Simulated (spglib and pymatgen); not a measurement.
# NdP₃H₆O₁₂ in P-6

Space group P-6 (No. 174); a = 6.7965 Å, b = 6.7965 Å, c = 6.0891 Å, α = 90.00°, β = 90.00°, γ = 120.00°

```csv
atom,site,symmetry,x,y,z
Nd,1a,-6..,0.0000,0.0000,0.0000
H,6l,1,0.5102,0.0673,0.1254
P,3k,m..,0.2696,0.3860,0.5000
O,3k,m..,0.0967,0.4832,0.5000
O,6l,1,0.2492,0.2663,0.2873
O,3j,m..,0.4192,0.0645,0.0000
```

In the conventional cell, repeated periodically, the P atom at (0.2696, 0.3860, 0.5000) of the first cell is removed; no atom relaxes.

### Question
Which space group has the crystal after this change?

### Answer
Monoclinic, point group m (order 2, from 6), Pearson symbol mP21. Geometry alone; nothing is said of energy. Sites in one of the equivalent settings:

Space group Pm (No. 6); a = c = 6.796 Å, b = 6.089 Å, α = γ = 90.00°, β = 120.00°

```tsv
atom	site	symmetry	x	y	z
Nd	1a	m	0.0000	0.0000	0.0000
H	2c	1	0.9327	0.1254	0.4430
H	2c	1	0.5102	0.1254	0.0673
H	2c	1	0.5570	0.1254	0.4897
P	1b	m	0.1163	0.5000	0.7304
P	1b	m	0.6140	0.5000	0.8837
O	1b	m	0.0967	0.5000	0.4832
O	1b	m	0.3864	0.5000	0.9033
O	1b	m	0.5168	0.5000	0.6136
O	2c	1	0.2492	0.2873	0.2663
O	2c	1	0.0171	0.2873	0.7508
O	2c	1	0.7337	0.2873	0.9829
O	1a	m	0.9355	0.0000	0.3547
O	1a	m	0.4192	0.0000	0.0645
O	1a	m	0.6453	0.0000	0.5808
```

Structure: Materials Project mp-1191473, relaxed with DFT. Worked out with spglib and pymatgen to 0.01 Å.
